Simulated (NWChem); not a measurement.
```
               SMILES    formula       geometry optimised at
-  ------------------  ---------  --------------------------
A  O[Si@H]1N=C[SiH2]1   CH5NOSi2  B3LYP/6-31G* (spherical d)
B   O=C=N[SiH2][SiH3]   CH5NOSi2  B3LYP/6-31G* (spherical d)
C  O(C#N)[SiH2][SiH3]   CH5NOSi2  B3LYP/6-31G* (spherical d)
D      C[Si](C)(Cl)Cl  C2H6Cl2Si         PBE-D3(BJ)/def2-SVP
```

Question: Rank by solvation free energy in water, lowest first, as NWChem gives it at B3LYP/6-31G* with SMD on gas-phase geometries. Flexible species stand in one conformer each, which need not be the lowest.

Answer: A (-4.7 kcal/mol), D (-0.9 kcal/mol), C (0.0 kcal/mol), B (4.4 kcal/mol)
